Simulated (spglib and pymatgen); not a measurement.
Space group P6₃/mmc (No. 194); a = 6.7776 Å, b = 6.7776 Å, c = 5.1933 Å, α = 90.00°, β = 90.00°, γ = 120.00°

```tsv
atom	site	symmetry	x	y	z
In	2d	-6m2	0.6667	0.3333	0.2500
Hg	6h	mm2	0.1659	0.3319	0.2500
```

### Question
Do the factor-group analysis of the Γ-point phonons.

### Answer
Point group 6/mmm, 8 atoms in the primitive cell, 24 modes. Γ = A1g + A2g + 2B1g + E1g + 3E2g + 2A2u + B1u + B2u + 3E1u + E2u. Acoustic: A2u + E1u. IR active: A2u + 2E1u. Raman active: A1g + E1g + 3E2g. Silent: A2g + 2B1g + B1u + B2u + E2u. (Labels as in phonopy's character tables, standard setting.)

Coordinates from mp-1184789 of the Materials Project (computed, not measured). Analysis: spglib and pymatgen, 0.01 Å.
